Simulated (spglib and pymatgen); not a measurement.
Given:

```
Al2Pd
1.0
    0.00000     2.94953     2.94953
    2.94953     0.00000     2.94953
    2.94953     2.94953     0.00000
Al Pd
2 1
Direct
  0.25000   0.25000   0.25000
  0.75000   0.75000   0.75000
  0.00000   0.00000   0.00000
```

Find the space group, the conventional cell and the occupied Wyckoff positions.

Cubic, point group m-3m, Pearson symbol cF12; the primitive cell holds 3 atoms. Sites, in one of the equivalent choices of origin:

Space group Fm-3m (No. 225); a = b = c = 5.8991 Å, α = β = γ = 90.00°

```json
[
 {"atom": "Al", "site": "8c", "symmetry": "-43m", "x": "0.2500", "y": "0.2500", "z": "0.2500"},
 {"atom": "Pd", "site": "4a", "symmetry": "m-3m", "x": "0.0000", "y": "0.0000", "z": "0.0000"}
]
```

Coordinates from mp-16522 of the Materials Project (computed, not measured). Worked out with spglib and pymatgen to 0.01 Å.
